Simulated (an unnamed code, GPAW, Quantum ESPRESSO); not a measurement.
# Photoemission of the MXene Zr3N2 with S ends, part 2 of 8

What would XPS and angle-resolved spectra of the MXene Zr3N2 with S ends look like?

unnamed code, Quantum ESPRESSO 7.5 and GPAW 26.7.0; DFT, PBE, plane-wave PAW, default files, scalar-relativistic (the session's first sound run).

So far, work function, upper face (eV): step 2 (relaxing the atoms) 5.70.

## 3. Bands by layer

This is the main run. States are solved along the surface zone's path and weighed by where they lie along the normal, since photoemission sees the top layers.

File input.yaml:

```yaml
crystal:
  lattice:
    - [3.3923340841, 0.0, 0.0]
    - [-1.6961670421, 2.937847495, 0.0]
    - [0.0, 0.0, 22.8]
  atoms:
    - { symbol: S, position: [0.6666666667, 0.3333333333, 0.6823956594] }
    - { symbol: Zr, position: [0.3333333333, 0.6666666667, 0.6124465205] }
    - { symbol: "N", position: [0.0, 0.0, 0.5575378456] }
    - { symbol: Zr, position: [0.6666666667, 0.3333333333, 0.5] }
    - { symbol: "N", position: [0.3333333333, 0.6666666667, 0.4424621544] }
    - { symbol: Zr, position: [0.0, 0.0, 0.3875534795] }
    - { symbol: S, position: [0.6666666667, 0.3333333333, 0.3176043406] }
kpoints:
  mp_grid: { grid: [12, 12, 1] }
scf:
  occupations: { method: fermi_dirac, width: 0.05 }
  n_extra_bands: 8
hamiltonian:
  xc: pbe
  pseudopotentials: { kind: paw }
output:
  forces: true
  write_potential: true
  volumetric_format: []
  efg: { contact_densities: true }
  dos:
    projected: true
    de: 0.05
    e_range: [-30, 12]
    method: { smearing: { sigma: 0.15, scheme: gaussian } }
  eigenstates:
    kpoints:
      - [0.33333333, 0.33333333, 0.0]
      - [0.31666667, 0.31666667, 0.0]
      - [0.3, 0.3, 0.0]
      - [0.28333333, 0.28333333, 0.0]
      - [0.26666667, 0.26666667, 0.0]
      - [0.25, 0.25, 0.0]
      # [... 40 more points ...]
      - [0.36666667, 0.26666667, 0.0]
      - [0.35, 0.3, 0.0]
    e_range: [-8.0, 4.0]
    unfold:
      supercell_matrix: [[1, 0, 0], [0, 1, 0], [0, 0, 1]]
      layers:
        axis: 3
        edges: [0.142166, 0.415008, 0.415108, 0.584891, 0.584991, 0.857834]
```

The run is started by

```bash
$ dft run input.yaml --threads 8 --pin off --max-ram 22528MiB --backend cpu --events-out ev --progress --plain --runs-dir out
```

Numbers of over 12 decimals in the logs are rounded to 6 here.

Log:

```text
[...]
Zr: output.efg is read without spin–orbit coupling, which moves field gradients at and beside such atoms by some per cent and up to a factor of two; PAW files take it under magnetization.noncollinear and magnetization.spin_orbit
[...]
Crystal: 7 atoms, lattice volume = 227.228 Å³
Basis set: ecut = 420 eV, 4457 PW (Γ), exchange–correlation on 48×48×320 points (8 copies of the dense FFT grid, shifted against one another)
Bands: 37, of which v1, the nominal top of the filled ones, is band 29 counted from 1 (28 counted from 0)
Symmetry: 12 space group operations
[...]
k-points: 19 of 144
[...]
SCF iter   1: F=—  HF=-15134.743607 eV  |F-HF|=—  |Δ(HF+E_count)|=         —  Δρ=2.53e-3  dr2=7.13e-2  ethr=1.77e-3  ⟨swp⟩=8.4  Hψ=3422  notcnv=0  defer=5
[...]
SCF iter   7: F=-15134.737876 eV  HF=-15134.737876 eV  |F-HF|=3.53e-8  |Δ(HF+E_count)|=   2.06e-7  Δρ=2.93e-6  dr2=4.49e-8  ethr=1.72e-10  ⟨swp⟩=18.9  Hψ=6477  notcnv=0
SCF 1 converged in 7 iterations: F = -15134.737876 eV  dr2 = 4.49e-8
[...]
NSCF: frozen V_eff on 48 k-points
[...]
SCF converged after 7 iterations
Free energy (F): -15134.737876 eV
[...]
Internal energy: -15134.718004 eV  (E = F + TS)
E sigma→0 (E₀):  -15134.727940 eV
Entropy (-TS):   -0.019872 eV (-2.839 meV/atom)
Fermi energy:    3.217475 eV
[...]
--- Forces (eV/Å), atoms counted from 1 ---
  atom   1  S      0.00000000     0.00000000     0.00736333
  atom   2  Zr    -0.00000000    -0.00000000    -0.01176775
  atom   3  N     -0.00000000    -0.00000000    -0.00246782
  atom   4  Zr    -0.00000000    -0.00000000     0.00000000
  atom   5  N      0.00000000     0.00000000     0.00246782
  atom   6  Zr     0.00000000     0.00000000     0.01176775
  atom   7  S     -0.00000000    -0.00000000    -0.00736333
  max |Σ_I F_I| component: 2.31e-17 eV/Å
--- PAW observables at the nuclei: V_zz in 10²¹ V/m², potentials from the cell's mean, atoms counted from 1 ---
  atom   1  S  V_zz =    -0.061865   η = 0.0000   by run symmetry: allowed
            electrostatic potential = -1629.457390 V   contact ρ = 19769.177829 e/Å³
  atom   2  Zr V_zz =    -0.706972   η = 0.0000   by run symmetry: allowed
            electrostatic potential = -5915.948226 V   contact ρ = 490520.038391 e/Å³
  atom   3  N  V_zz =    -0.236704   η = 0.0000   by run symmetry: allowed
            electrostatic potential = -508.342479 V   contact ρ = 1415.470888 e/Å³
  atom   4  Zr V_zz =    +1.123983   η = 0.0000   by run symmetry: allowed
            electrostatic potential = -5915.593104 V   contact ρ = 490513.482280 e/Å³
  atom   5  N  V_zz =    -0.236704   η = 0.0000   by run symmetry: allowed
            electrostatic potential = -508.342479 V   contact ρ = 1415.470888 e/Å³
  atom   6  Zr V_zz =    -0.706972   η = 0.0000   by run symmetry: allowed
            electrostatic potential = -5915.948226 V   contact ρ = 490520.038391 e/Å³
  atom   7  S  V_zz =    -0.061865   η = 0.0000   by run symmetry: allowed
            electrostatic potential = -1629.457390 V   contact ρ = 19769.177829 e/Å³
--- Band table (eV; the first three rows and the last of 19) ---
  k-point 0: bands = [... 25 lower, 1.7931, 2.3244, 2.3244, 3.1491, 3.1491, 3.6480, 4.3085, 4.4158, ... 4 higher]
  k-point 1: bands = [... 25 lower, 1.7742, 1.8523, 2.0589, 3.0468, 3.4354, 3.7267, 4.3272, 4.5807, ... 4 higher]
  k-point 2: bands = [... 25 lower, 1.5493, 1.5948, 1.7788, 2.5440, 3.8581, 3.9428, 4.2340, 5.0959, ... 4 higher]
  k-point 18: bands = [... 25 lower, 0.2102, 0.4123, 0.4433, 4.0562, 4.1117, 4.1117, 5.2346, 5.7501, ... 4 higher]
```

The job ended after 5.2 s (8 threads of Arm Neoverse V1, shared host; peak memory 0.96 GiB).

This step gave:

```yaml
fermi_energy: 3.217 eV
zero_of_energy: Fermi level
share_of_occupied_states_in_no_projected_shell: 0.0051 of the occupied states in the window
dos_at_the_fermi_level: 2.300 states/eV/cell
work_function_upper_face: 5.704 eV
work_function_lower_face: 5.704 eV
```

A(k,E), total over k along the path and E. Zero: Fermi level.

Ten even steps from '_' (0.09 eV⁻¹) to '@' (4.52 eV⁻¹), each cell a mean:
```
++==--::::::====##****++==++******####++++##**++**##==::--++
--++**==--::::----==----------++**--::==++--::::::::====----
::--::--==++++++********++****++::--++--..__________..++++::
**::..__....::::--++++******++++**++::..____________::::--**
--++==::..........::========++++==----::....____..::..__..--
__..--++++========++********==::........::::::::::..__..::__
______....::------::::::----::--::..________________..::____
______________......--**##**--::----::....________..::______
____________..::==##@@%%####@@%%**++++++====------::________
______..::--++**##**==--------++######**########**==..______
::::==++********==::----::----::--================++++==--::
@@%%%%##**++--::--++++--::--==++--::::----::::::::==++**%%@@
======--::::--====::....::::..::====--::::----========++++==
--====++++****==::::::::--::::::::==********++++++++++++==--
@@@@%%%%##********++++++++++++++++****########%%%%######%%@@
####%%%%%%##**++++++++==----++++======++**########%%@@@@%%##
++****++++++++++++==++**##**++++++**##****++==========++++++
++==------==++++----::::::::::----------::::------------==++
..::::::::::..::--::..........::--::::--::..........::--::..
__________________..::::::::::..________..::::::::::::______
______________________________________________..____________
____________________________________________________________
```
Columns: k along the path (Å⁻¹) from 0 to 2.92; rows upwards: E (eV) from -7.7 to 2.55.

A(k,E), top over k along the path and E. Zero: Fermi level.

Ten even steps from '0' (0.02 eV⁻¹) to '9' (1.97 eV⁻¹), each cell a mean:
```
432111234443334345532322232134
234321122322222342122111111222
111234444455455311210000000221
210001122334543332100000001112
121100000122222222211000011001
001222222223332100011222100000
000001111111211110000000000100
000000001125653222110000011000
000000124697678754443333310000
000124577632323566666777642100
224566663222222234433333456532
998765322442223431232211235799
444322244211111134322233334554
333445531111111113555444444433
665543322222222222334344443456
333322111221112211122322233333
111111111112221112222111111111
110011111110001111101111111111
000000001100000010000000000000
000000000001111000000000000000
000000000000000000000000000000
000000000000000000000000000000
```
Columns: k along the path (Å⁻¹) from 0 to 2.92; rows upwards: E (eV) from -7.7 to 2.55.

A(k,E), middle over k along the path and E. Zero: Fermi level.

Ten even steps from '_' (0.06 eV⁻¹) to '@' (3.05 eV⁻¹), each cell a mean:
```
....::::..::----======------====--==----==****++****--......
..----........--::::..::::::..::::....==++--......::==--....
::::......::::::------::::::--::..::==--..__________..====..
**::__________..::----------::--====::______________....--**
--==--....______....--==========--::....__________..____..::
__..::====--------==++++++++--..________..........____....__
________..::::::::......::..::::..____________________..____
____________________..::::::....::::..____________....______
__________________..::::..::::......::::............________
______________..............__............::::::..__________
____________....____..........____................__________
..______________..::::..__..::::..____......______..______..
____________....::..____..____........__..............______
......::::::::::......::::::....::::::::::--------::::::....
++++++++++++++++++++++++==++++++++++++++++++++++**++++++++++
######%%%%##**++++++==--::--==++======++****##**##%%@@@@####
**##**********++++++++**##**++++++**####**++++++====--++****
**++----==++++++----::::::::::----====--::::::::::::::--==**
::::------::..::--::..........::--::::--::....____..::--::::
__________________..::::::::::..________..::::::::--::..____
______________________________________________....__________
____________________________________________________________
```
Columns: k along the path (Å⁻¹) from 0 to 2.92; rows upwards: E (eV) from -7.7 to 2.55.

Peaks of A(k,E) at the labelled points: for each region the eleven nearest the zero at most, each over 6 % of that point's highest, and the highest may be left out; weight and spread sum the levels within three half widths or 0.3 eV, so near peaks share levels. Peaks of the spectral function, the first 40 of 78 rows:

```
point  weight on  E (eV)  A (1/eV)  weight near the peak  rms spread of levels (eV)
    K      total   -5.34     3.886                     3                       0.19
    K      total    -4.5     5.614                     5                      0.203
    K      total   -4.12     4.441                     5                      0.203
    K      total   -2.92     5.128                     4                      0.109
    K      total    0.88     4.846                     3                      0.026
    K      total    2.04     2.252                     3                      0.243
    K      total    2.52     3.619                     3                      0.243
    K        top   -5.34     0.376                  0.24                      0.191
    K        top   -4.46     1.162                 1.338                      0.197
    K        top    -4.1     1.558                 1.338                      0.197
    K        top   -2.88     2.342                  1.86                      0.109
    K        top    0.88     0.836                   0.5                      0.026
    K        top    2.04     0.802                 1.161                      0.239
    K        top    2.52     1.396                 1.161                      0.239
    K     middle    -5.7     2.008                  2.52                      0.189
    K     middle   -5.34     3.133                  2.52                      0.189
    K     middle   -4.52     3.332                  2.32                      0.155
    K     middle      -3     0.503                  0.28                       0.09
    K     middle    0.88     3.172                 1.999                      0.026
    K     middle    2.02     0.647                 0.676                      0.252
    K     middle    2.52     0.826                 0.676                      0.252
    Γ      total   -5.14     4.386                     3                      0.078
    Γ      total   -4.06     3.483                     2                          0
    Γ      total   -3.06     1.939                     1                          0
    Γ      total   -2.08     2.134                     1                          0
    Γ      total   -1.42     3.898                     4                      0.266
    Γ      total    -0.9     3.938                     4                      0.266
    Γ      total   -0.06     3.842                     3                      0.235
    Γ      total    0.42     2.561                     3                      0.235
    Γ      total    1.16     4.902                     3                      0.051
    Γ      total       2     2.258                     1                          0
    Γ        top   -5.06     0.748                 0.502                      0.078
    Γ        top   -4.06     0.623                 0.341                          0
    Γ        top   -3.06     0.729                 0.402                          0
    Γ        top   -2.08       0.7                 0.313                          0
    Γ        top   -1.42     1.605                  1.65                      0.265
    Γ        top    -0.9     1.516                  1.65                      0.265
    Γ        top   -0.06     0.754                 0.492                      0.225
    Γ        top    0.42     0.482                 0.492                      0.225
    Γ        top    1.18     1.723                 1.073                      0.046
```

The DOS has structure finer than the step of the table below, so its rows give means over 2 eV, whole bins alone (the curve runs from -29.9 to 2.27 eV). Peaks (eV: height): total -27.3: 30.0, -14.6: 6.54, -12.0: 6.23, -4.1: 7.99; Zr 4d -4.1: 2.25, 0.9: 2.59, 1.3: 2.56, 1.9: 2.96; S 3p -3.9: 3.20, -3.0: 3.14, -2.0: 4.04; N 2p -5.9: 1.69, -5.4: 3.45, -4.5: 4.77; S 3s -12.0: 5.07.

* holds the states left over by the projection beside any projected weight of its own. DOS against E, zero at the Fermi level; means over each step; 7 of 9 lines; values in states/eV/cell:

```
E (eV)   total   Zr 4d    S 3p     N 2p     S 3s   Zr 5s   Zr 5p*
   -28    8.87  0.0507  0.0458   0.0805   0.0166  0.0413        0
   -26   0.127  2.0e-4  5.3e-4   4.6e-4   6.0e-5  6.9e-5        0
   -24       0       0       0        0        0       0        0
   -22       0       0       0        0        0       0        0
   -20       0       0       0        0        0       0        0
   -18       0       0       0        0        0       0        0
   -16   0.324  0.0343  2.7e-4   3.2e-4  0.00145  0.0734  0.00890
   -14    1.68   0.267  8.9e-4   9.6e-4  0.00567   0.126   0.0598
   -12    2.00   0.195  0.0215  0.00265     1.58   0.136   0.0315
   -10       0       0       0        0        0       0        0
    -8  2.2e-4  7.2e-5  1.2e-5   9.7e-5        0  3.2e-5   1.9e-6
    -6    2.65   0.756   0.171     1.39   0.0357   0.237   0.0458
    -4    5.61    1.58    1.51     2.27   0.0354  0.0524    0.141
    -2    4.07   0.938    2.57    0.339   0.0679  0.0480   0.0861
     0    1.94    1.36   0.266    0.239  0.00666  0.0165   0.0442
```

Sums over each group's atoms; a table of it gives point samples, which can step over narrow peaks. DOS of the group against E, zero at the Fermi level; 7 of 17 lines; values in states/eV:

```
E (eV)  layer 1: S 3p  other layers: S 3p  layer 3: N 2p  inner group: N 2p  layer 2: Zr 4d  other layers: Zr 4d  inner group: Zr 4d
   -28         0.0119              0.0119         0.0485             0.0485          0.0233               0.0233              0.0269
   -26              0                   0              0                  0               0                    0                   0
   -24              0                   0              0                  0               0                    0                   0
   -22              0                   0              0                  0               0                    0                   0
   -20              0                   0              0                  0               0                    0                   0
   -18              0                   0              0                  0               0                    0                   0
   -16              0                   0              0                  0               0                    0                   0
   -14              0                   0              0                  0          6.8e-4               6.8e-4              1.4e-4
   -12         0.0259              0.0259        0.00215            0.00215           0.300                0.300             0.00966
   -10              0                   0              0                  0               0                    0                   0
    -8              0                   0              0                  0               0                    0                   0
    -6         0.0306              0.0306          0.693              0.693           0.216                0.216               0.303
    -4           1.39                1.39           1.13               1.13           0.805                0.805               0.389
    -2           1.86                1.86          0.195              0.195           0.413                0.413               0.138
     0          0.133               0.133          0.127              0.127           0.426                0.426               0.724
     2          0.133               0.133          0.185              0.185           0.885                0.885               0.965
```

Simulated valence spectra by photon energy, shown to 13 eV, since a deeper line would dwarf them at some energies; the 100 % can be that line's tail at the edge; this run's widths, added to any smearing of the DOS itself: Gaussian 0.1 eV, Lorentzian 0.1 eV plus 0.08 an eV of depth. Table of intensity by binding energy, zero at the Fermi level; values in % of the maximum within 13 eV:

```
binding energy (eV)  21.2 eV  150 eV  1486.7 eV  5414.7 eV
               -1.0     1.28    1.74       2.57       1.68
               -0.5     2.11    2.53       3.53       2.02
                0.0     21.5    14.6       24.4       8.18
                0.5     25.0    19.9       28.4       9.40
                1.0     23.7    25.5       28.4       9.79
                1.5     40.5    61.5       52.3       18.0
                2.0     52.2    99.4       73.6       27.4
                2.5     48.5    88.1       67.3       26.2
                3.0     50.7    78.4       67.0       24.8
                3.5     44.9    59.5       49.8       17.6
                4.0     84.9    94.6       75.0       25.1
                4.5     99.8    86.6       68.3       24.3
                5.0     83.4    68.2       58.3       24.0
                5.5     55.6    47.0       42.5       21.2
                6.0     34.9    28.6       28.3       15.5
                6.5     20.6    17.2       18.8       11.0
                7.0     8.11    7.71       9.65       6.34
                7.5     3.91    4.61       6.84       5.11
                8.0     2.44    3.65       6.27       5.09
                8.5     1.71    3.37       6.44       5.53
                9.0     1.28    3.47       7.13       6.38
                9.5     1.00    3.94       8.46       7.80
               10.0    0.810    4.96       10.9       10.2
               10.5    0.669    7.07       15.5       14.9
               11.0        -    12.0       26.3       25.7
               11.5        -    25.1       54.9       54.4
               12.0        -    44.6       97.0       96.9
               12.5        -    39.5       84.6       84.5
```

(Part 2 of 8 ends here.)

[Logs are printed without paths, hosts, clocks, repeated set-up lines and the standing remarks that a program may print on its own settings, such as how far it seeks lower states.]

[Hosts, paths, dates, database ids (printed as entryN), source tags and the programs' standing remarks are cut or masked in the printed files.]

[Maps of the electrostatic potential energy from the unnamed code leave out the sawtooth potential of an applied field or a dipole correction, so their vacuum need not be flat; work functions include it.]
